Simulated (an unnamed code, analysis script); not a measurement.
**Magnetovolume effects in FeNi (Tetrataenite)**

Aim: follow the moments and energy of FeNi (Tetrataenite) as the cell is scaled, from three starts.

Method: PBE, PAW set soft_1, in the unnamed code.

## Step 1: Starting point

Symmetry: P4/mmm, No. 123, tetragonal system. The conventional cell has a = 2.533 Å, b = 2.533 Å, c = 3.582 Å, α = 90.00°, β = 90.00°, γ = 90.00°. Nearest to Fe lie 8 Ni at 2.53 Å and 4 Fe at 2.53 Å. Nearest to Ni lie 8 Fe at 2.53 Å and 4 Ni at 2.53 Å. Farther neighbours are not listed.

The cell of this run holds 2 atoms, 2 of them with a starting moment; values «a cell» refer to the cell of the run in question.

## Step 2: Starting state

The work starts on two spin channels, which tell the size of the moments.

input.yaml reads:

```yaml
crystal:
  lattice:
    - [2.533, 0.0, 0.0]
    - [0.0, 2.533, 0.0]
    - [0.0, 0.0, 3.582]
  atoms:
    - { symbol: Fe, position: [0.0, 0.0, 0.0], spin: 2.8 }
    - { symbol: Ni, position: [0.5, 0.5, 0.5], spin: 1.0 }
magnetization:
  spin_polarized: true
kpoints:
  mp_grid: { grid: [13, 13, 9] }
hamiltonian:
  xc: pbe
  pseudopotentials: { kind: paw, paw: { folder: soft_1 } }
scf:
  occupations: { method: fermi_dirac, width: 0.05 }
  max_iter: 120
  convergence: { dr2_threshold: 1.0e-08 }
  lower_state_search: "off"
```

On the command line:

```sh
> dft run input.yaml --threads 2 --pin off --max-ram 5120MiB --backend cpu --events-out ev --progress --plain --runs-dir out
```

Numbers of over 12 decimals in the logs are rounded to 6 here.

Log:

```text
Engine: dft, aarch64-unknown-linux-gnu
Pseudopotentials: kind: paw
Pseudopotential: Fe, paw, valence charge 16, recommended cutoff 420 eV (normal), soft_1/Fe.paw
Pseudopotential: Ni, paw, valence charge 18, recommended cutoff 420 eV (normal), soft_1/Ni.paw
Functional definition: PBE
  parameter kappa = 0.804
  parameter beta = 0.066725
  exchange = pbe_x(kappa = kappa, mu = beta*pi^2/3)
  correlation = pbe_c(beta = beta)
Crystal: 2 atoms, lattice volume = 22.982 Å³
Basis set: ecut = 420 eV, 451 PW (Γ)
Bands: 23, of which v1, the nominal top of the filled ones, is band 17 counted from 1 (16 counted from 0)
Symmetry: 16 space group operations
Space group: P4/mmm (ITA 123), of the structure as read, at distance tolerance 2.8e-5 Å
Magnetic group: BNS 123.339 (UNI 999), of the structure as read, at distance tolerance 2.8e-5 Å
k-points: 140 of 1521
Non-local potential: Fe, projectors of the file, l = 0: 3, l = 1: 2, l = 2: 3, l = 3: 1
Non-local potential: Ni, projectors of the file, l = 0: 3, l = 1: 2, l = 2: 3, l = 3: 1
PAW form: soft (Blöchl's): semilocal exchange-correlation on the pseudo side does not see the compensation charge
PAW one-centre angular grid: Fe, 590 points (default); XC on 64 Gauss nodes
PAW one-centre angular grid: Ni, 590 points (default); XC on 64 Gauss nodes
Initial density: superposition of atomic densities (chi_scale 0.1, normalization cell)
Starting moments: Σ|m| = 3.8 μB on 2 of 2 sites
Initial wavefunctions: pseudopotential atomic-orbital guess
Functional: x = pbe(κ = 0.804, μ = 0.219515), c = pbe(β = 0.066725)
SCF iter   1: F=—  HF=-10320.264549 eV  |F-HF|=—  |Δ(HF+E_count)|=         —  Δρ=7.42e-2 (↑2.81e-2 ↓7.42e-2)  dr2=1.78e0  dr2_m=2.39e-1  M=3.328 μB ∫|m|=3.407 μB  β_m=0.30  ethr=3.10e-3  ⟨swp⟩=5.0  Hψ=23547  notcnv=0
preconditioner: auto → none  [metal: Δε(μ)=0.005 eV  Ē_g=9.161 eV  σ=0.050 eV  W_gap=0.02  n_scr=6 (ndim 8)  ℏωp=32.9 eV  f_vac=0.000  D(μ)=1.91/eV (n_scr^D=20)  sad-step TF]
SCF iter   2: F=—  HF=-10320.350061 eV  |F-HF|=—  |Δ(HF+E_count)|=   8.55e-2  Δρ=6.47e-2 (↑3.69e-2 ↓6.47e-2)  dr2=1.63e0  dr2_m=7.28e-2  M=3.276 μB ∫|m|=3.405 μB  β_m=0.30  ethr=3.10e-3  ⟨swp⟩=2.7  Hψ=11379  notcnv=0  defer=198
SCF iter   3: F=—  HF=-10320.296431 eV  |F-HF|=—  |Δ(HF+E_count)|=   5.36e-2  Δρ=2.78e-2 (↑8.59e-3 ↓2.78e-2)  dr2=1.19e-1  dr2_m=5.80e-2  M=3.282 μB ∫|m|=3.446 μB  β_m=0.30  ethr=3.10e-3  ⟨swp⟩=2.4  Hψ=8454  notcnv=0  defer=197
SCF iter   4: F=—  HF=-10320.311183 eV  |F-HF|=—  |Δ(HF+E_count)|=   1.48e-2  Δρ=1.50e-2 (↑7.14e-3 ↓1.50e-2)  dr2=1.96e-2  dr2_m=2.32e-2  M=3.275 μB ∫|m|=3.466 μB  β_m=0.30  ethr=3.49e-4  ⟨swp⟩=2.0  Hψ=9983  notcnv=0  defer=182
SCF iter   5: F=—  HF=-10320.324004 eV  |F-HF|=—  |Δ(HF+E_count)|=   1.28e-2  Δρ=8.68e-3 (↑8.68e-3 ↓5.98e-3)  dr2=8.84e-3  dr2_m=9.47e-3  M=3.265 μB ∫|m|=3.480 μB  β_m=0.30  ethr=5.77e-5  ⟨swp⟩=2.3  Hψ=10516  notcnv=0  defer=182
SCF iter   6: F=—  HF=-10320.334740 eV  |F-HF|=—  |Δ(HF+E_count)|=   1.07e-2  Δρ=5.95e-3 (↑5.86e-3 ↓5.95e-3)  dr2=2.31e-4  dr2_m=7.21e-3  M=3.264 μB ∫|m|=3.497 μB  β_m=0.30  ethr=2.60e-5  ⟨swp⟩=1.5  Hψ=6869  notcnv=0  defer=182
SCF iter   7: F=—  HF=-10320.341543 eV  |F-HF|=—  |Δ(HF+E_count)|=   6.80e-3  Δρ=5.10e-3 (↑5.10e-3 ↓4.20e-3)  dr2=8.37e-4  dr2_m=4.42e-3  M=3.262 μB ∫|m|=3.509 μB  β_m=0.30  ethr=6.79e-7  ⟨swp⟩=2.0  Hψ=11300  notcnv=0  defer=182
SCF iter   8: F=—  HF=-10320.345251 eV  |F-HF|=—  |Δ(HF+E_count)|=   3.71e-3  Δρ=4.06e-3 (↑3.82e-3 ↓4.06e-3)  dr2=1.65e-5  dr2_m=3.26e-3  M=3.262 μB ∫|m|=3.521 μB  β_m=0.30  ethr=6.79e-7  ⟨swp⟩=2.0  Hψ=9427  notcnv=0  defer=182
Mixer restart at iter 8: flushing history
spin-set hold released at iteration 8 (site moments contracting): the magnetisation degrees of freedom join the quasi-Newton model from the next iteration; the mixer history was flushed
SCF iter   9: F=—  HF=-10320.347502 eV  |F-HF|=—  |Δ(HF+E_count)|=   2.25e-3  Δρ=3.16e-3 (↑3.15e-3 ↓3.16e-3)  dr2=3.02e-5  dr2_m=2.08e-3  M=3.261 μB ∫|m|=3.529 μB  β_m=0.65  ethr=4.84e-8  ⟨swp⟩=2.1  Hψ=11060  notcnv=0  defer=182
SCF iter  10: F=—  HF=-10320.355343 eV  |F-HF|=—  |Δ(HF+E_count)|=   7.84e-3  Δρ=1.31e-2 (↑5.30e-3 ↓1.31e-2)  dr2=6.98e-2  dr2_m=3.51e-3  M=3.269 μB ∫|m|=3.564 μB  β_m=0.27  ethr=4.84e-8  ⟨swp⟩=3.0  Hψ=16124  notcnv=0  defer=182  recentre
SCF iter  11: F=—  HF=-10320.350727 eV  |F-HF|=—  |Δ(HF+E_count)|=   4.62e-3  Δρ=1.41e-3 (↑1.39e-3 ↓1.41e-3)  dr2=3.83e-4  dr2_m=3.05e-4  M=3.261 μB ∫|m|=3.554 μB  β_m=0.43  ethr=4.84e-8  ⟨swp⟩=3.0  Hψ=15693  notcnv=0  defer=182
SCF iter  12: F=—  HF=-10320.350947 eV  |F-HF|=—  |Δ(HF+E_count)|=   2.20e-4  Δρ=5.11e-4 (↑1.05e-4 ↓5.11e-4)  dr2=5.05e-5  dr2_m=1.43e-5  M=3.263 μB ∫|m|=3.566 μB  β_m=0.56  ethr=4.84e-8  ⟨swp⟩=2.1  Hψ=11746  notcnv=0  defer=182
SCF iter  13: F=—  HF=-10320.350955 eV  |F-HF|=—  |Δ(HF+E_count)|=   7.44e-6  Δρ=2.99e-4 (↑1.96e-4 ↓2.99e-4)  dr2=4.42e-5  dr2_m=3.23e-6  M=3.264 μB ∫|m|=3.566 μB  β_m=0.46  ethr=4.84e-8  ⟨swp⟩=2.0  Hψ=9177  notcnv=0  defer=182
SCF iter  14: F=—  HF=-10320.350951 eV  |F-HF|=—  |Δ(HF+E_count)|=   3.78e-6  Δρ=1.71e-4 (↑2.66e-5 ↓1.71e-4)  dr2=6.35e-6  dr2_m=1.23e-6  M=3.264 μB ∫|m|=3.567 μB  β_m=0.56  ethr=4.84e-8  ⟨swp⟩=2.1  Hψ=8755  notcnv=0  defer=182
SCF iter  15: F=—  HF=-10320.350944 eV  |F-HF|=—  |Δ(HF+E_count)|=   6.49e-6  Δρ=1.32e-5 (↑1.32e-5 ↓8.45e-6)  dr2=7.46e-8  dr2_m=5.48e-9  M=3.264 μB ∫|m|=3.567 μB  β_m=0.68  ethr=1.87e-8  ⟨swp⟩=1.0  Hψ=6293  notcnv=0  defer=182
iter 16 met the thresholds in force, and the SCF goes on: an eigenvalue changes by 0.21 meV, over its tolerance of 0.16 meV (output.eigenvalues, Limitations)
SCF iter  16: F=-10320.350944 eV  HF=-10320.350944 eV  |F-HF|=5.98e-10  |Δ(HF+E_count)|=   4.38e-9  Δρ=3.07e-6 (↑3.07e-6 ↓1.51e-6)  dr2=1.51e-9  dr2_m=8.83e-10  M=3.264 μB ∫|m|=3.567 μB  β_m=0.76  ethr=2.94e-11  ⟨swp⟩=2.0  Hψ=18040  notcnv=0
SCF iter  17: F=-10320.350944 eV  HF=-10320.350944 eV  |F-HF|=5.51e-10  |Δ(HF+E_count)|=  7.24e-10  Δρ=1.86e-6 (↑4.66e-7 ↓1.86e-6)  dr2=7.41e-10  dr2_m=2.30e-10  M=3.264 μB ∫|m|=3.567 μB  ethr=4.45e-12  ⟨swp⟩=1.1  Hψ=16834  notcnv=0
SCF 1 converged in 17 iterations: F = -10320.350944 eV  dr2 = 7.41e-10
  greatest PAW one-centre occupation: 1.001 electrons in one spin orbital (limit 2), on the Fe atom at site 0 (counted from 0), in its partial waves of l = 1
SCF converged after 17 iterations
an eigenvalue changed by more than its tolerance at an iteration that met the thresholds in force, so the SCF went on 1 time: the last check found none over its tolerance
Magnetization: 3.2644 μB (18.6322 up, 15.3678 down)
Absolute magnetization: 3.5698 μB (∫|ρ↑−ρ↓|, with the PAW one-centre terms)
Spin contamination: 0.0865 ħ² per cell (⟨S²⟩ above its minimum at these occupations)
Per-site moments (μB) at R_I (Å): [(2.676890, 1.044833), (0.679843, 1.044833)]
Free energy (F): -10320.350944 eV
Harris-Foulkes:  -10320.350944 eV  (|F-HF|=5.51e-10)
Internal energy: -10320.340121 eV  (E = F + TS)
E sigma→0 (E₀):  -10320.345533 eV
Entropy (-TS):   -0.010823 eV (-5.411 meV/atom)
Fermi energy:    17.636615 eV
--- Per-component energies (eV) ---
  E_band       = -523.848416
  E_kinetic    = 667.960648
  E_local      = -4973.834754  (includes V_loc(G=0)·N_el)
  E_nonlocal   = 172.242350
  E_hartree    = 2409.779387
  E_xc         = -223.052140
  E_vxc        = -287.124686  (∫ρ·V_xc dr)
  E_paw        = -3037.969210  (= ΣΔE_a)
  E_vpaw       = -922.651663  (= ΣTr[D̂ρ^β])
  E_aug_tail   = -0.000218  (compensation charges beyond the density's cutoff)
  E_ewald      = -5335.466184
  E_smearing   = -0.010823  (= −TS)
  E_closure    = -0.000000  (closes the sum)
  Σ components = -10320.350944   (vs F -10320.350944, Δ=0.00e0)
```

It took 5.7 s on 2 threads of Arm Neoverse V2, shared host; peak memory 0.36 GiB; 11 s of CPU time.

Spin moment in the atom's sphere by atom:

```csv
atom,spin moment in the atom's sphere (μB)
Fe1,2.68
Ni2,0.68
```

Tables count atoms from 1; parts of the log count from 0.

The run ends ferromagnetic, with a net moment of 3.26 μB a cell. Only this order was typed.

## Step 3: The same state on a denser mesh

Levels at the Fermi energy are partly filled, so moments and energy differences can hang on the k-mesh, and the state is solved again on a denser one.

input.yaml, the sections that differ from step 2:

```yaml
crystal:
  lattice:
    - [2.533, 0.0, 0.0]
    - [0.0, 2.533, 0.0]
    - [0.0, 0.0, 3.582]
  atoms:
    - { symbol: Fe, position: [0.0, 0.0, 0.0], spin: 2.68 }
    - { symbol: Ni, position: [0.5, 0.5, 0.5], spin: 0.68 }
kpoints:
  mp_grid: { grid: [15, 15, 11] }
basis:
  ecutwfc: 420.0
checkpoint:
  read: start
  write: ck
  compress: false
  write_wavefunctions: false
  write_every: 100000
# magnetization, hamiltonian, scf: as in step 2
```

Log:

```text
[...]
SCF converged after 10 iterations
Magnetization: 3.2849 μB (18.6425 up, 15.3575 down)
Absolute magnetization: 3.5887 μB (∫|ρ↑−ρ↓|, with the PAW one-centre terms)
[...]
Per-site moments (μB) at R_I (Å): [(2.689607, 1.044833), (0.686702, 1.044833)]
Free energy (F): -10320.351257 eV
[...]
Internal energy: -10320.342301 eV  (E = F + TS)
E sigma→0 (E₀):  -10320.346779 eV
Entropy (-TS):   -0.008956 eV (-4.478 meV/atom)
Fermi energy:    17.646696 eV
[...]
```

Run time: 5.4 s. Hardware: 2 threads; peak memory 0.41 GiB.

Spin moment in the atom's sphere by atom:

```csv
atom,spin moment in the atom's sphere (μB)
Fe1,2.69
Ni2,0.69
```

The run ends ferromagnetic, with a net moment of 3.29 μB a cell, against 3.26 μB on the first mesh.

The cell's volume is scaled by the factor named; fractional positions stay, and energies count from the lowest run.

## Step 4: Factor 0.82, typed moments

Three starts at each size show whether high-spin, low-spin and non-magnetic states coexist. One mesh, built for the smallest cell, and one cutoff serve all sizes, so that energies can be subtracted.

input.yaml, the sections that differ from step 3:

```yaml
crystal:
  lattice:
    - [2.37086308, 0.0, 0.0]
    - [0.0, 2.37086308, 0.0]
    - [0.0, 0.0, 3.35271676]
  atoms:
    - { symbol: Fe, position: [0.0, 0.0, 0.0], spin: 2.8 }
    - { symbol: Ni, position: [0.5, 0.5, 0.5], spin: 1.0 }
kpoints:
  mp_grid: { grid: [16, 16, 12] }
output:
  stress: true
# magnetization, hamiltonian, scf, basis: as in step 3
# checkpoint: removed
```

On the command line:

```sh
> dft run input.yaml --threads 1 --pin off --max-ram 2560MiB --backend cpu --events-out ev --progress --plain --runs-dir out
```

Log:

```text
Warning: output.stress: scf.convergence.dr2_threshold = 1e-8 eV is looser than the 2e-10 eV advised for a printed stress (1e-10 eV for each atom of the cell: 2). What an SCF threshold leaves in a stress goes as its square root, and in the free energy as the threshold itself, and one threshold admits the most on a small cell: [figures from the program's tests cut] Set scf.convergence.dr2_threshold to 2e-10 eV or tighter. The threshold is an SCF's pass mark: one that does not reach it within its budget of iterations ends unconverged, or closes short of it on a stop that the run arms, and scf.convergence.dr2_threshold's page says what that costs each kind of run
[...]
Crystal: 2 atoms, lattice volume = 18.846 Å³
Basis set: ecut = 420 eV, 359 PW (Γ)
Bands: 23, of which v1, the nominal top of the filled ones, is band 17 counted from 1 (16 counted from 0)
Symmetry: 16 space group operations
[...]
k-points: 315 of 3072
[...]
Starting moments: Σ|m| = 3.8 μB on 2 of 2 sites
[...]
SCF iter  17: F=-10319.840701 eV  HF=-10319.840701 eV  |F-HF|=2.33e-10  |Δ(HF+E_count)|=   3.33e-9  Δρ=1.73e-6 (↑4.08e-7 ↓1.73e-6)  dr2=3.06e-10  dr2_m=1.79e-10  M=2.896 μB ∫|m|=3.096 μB  ethr=2.94e-11  ⟨swp⟩=3.6  Hψ=54072  notcnv=0
SCF 1 converged in 17 iterations: F = -10319.840701 eV  dr2 = 3.06e-10
[...]
SCF converged after 17 iterations
Magnetization: 2.8962 μB (18.4481 up, 15.5519 down)
Absolute magnetization: 3.0987 μB (∫|ρ↑−ρ↓|, with the PAW one-centre terms)
[...]
Per-site moments (μB) at R_I (Å): [(2.261738, 0.977953), (0.681243, 0.977953)]
Free energy (F): -10319.840701 eV
[...]
Internal energy: -10319.831288 eV  (E = F + TS)
E sigma→0 (E₀):  -10319.835994 eV
Entropy (-TS):   -0.009413 eV (-4.706 meV/atom)
Fermi energy:    22.378000 eV
[...]
--- Stress (GPa, compression-positive) ---
       49.940315       0.000000       0.000000
        0.000000      49.940315       0.000000
        0.000000       0.000000      55.369690
  P = ⅓ Tr σ = 51.7501 GPa (517.501 kbar)
```

Wall time 19 s (1 thread); peak memory 0.45 GiB.

It ends ferromagnetic, with 2.26 μB on the largest site.

## Step 5: Factor 0.82, starting moments cut to 30 %

The density is converged from the given moments; the state reached depends on that start.

input.yaml, as its differences from that of step 4:

```diff
@@ -6,4 +6,4 @@
   atoms:
-    - { symbol: Fe, position: [0.0, 0.0, 0.0], spin: 2.8 }
-    - { symbol: Ni, position: [0.5, 0.5, 0.5], spin: 1.0 }
+    - { symbol: Fe, position: [0.0, 0.0, 0.0], spin: 0.84 }
+    - { symbol: Ni, position: [0.5, 0.5, 0.5], spin: 0.3 }
 magnetization:
```

Log:

```text
[...]
Crystal: 2 atoms, lattice volume = 18.846 Å³
Basis set: ecut = 420 eV, 359 PW (Γ)
Bands: 22, of which v1, the nominal top of the filled ones, is band 17 counted from 1 (16 counted from 0)
Symmetry: 16 space group operations
[...]
k-points: 315 of 3072
[...]
Internal energy: -10319.831288 eV  (E = F + TS)
E sigma→0 (E₀):  -10319.835994 eV
Entropy (-TS):   -0.009413 eV (-4.706 meV/atom)
Fermi energy:    22.378055 eV
[...]
--- Stress (GPa, compression-positive) ---
       49.940044       0.000000       0.000000
        0.000000      49.940044       0.000000
        0.000000       0.000000      55.369322
  P = ⅓ Tr σ = 51.7498 GPa (517.498 kbar)
[key lines of the parts left out:]
SCF converged after 26 iterations
Magnetization: 2.8962 μB (18.4481 up, 15.5519 down)
Free energy (F): -10319.840701 eV
```

It took 26 s on 1 thread; peak memory 0.45 GiB.

It ends ferromagnetic, with 2.26 μB on the largest site.

(Continued in part 2 of 2.)

[Logs and program files are shortened in this print: banners, set-up blocks, solver, clock and traceback lines can be left out without a mark of their own.]

[Logs are printed without paths, hosts, clocks, repeated set-up lines and the standing remarks that a program may print on its own settings, such as how far it seeks lower states.]

[Hosts, paths, dates, database ids (printed as entryN), source tags and the programs' standing remarks are cut or masked in the printed files.]

[Where the input sets lower_state_search to off, the program did not look for lower states, so one may exist.]
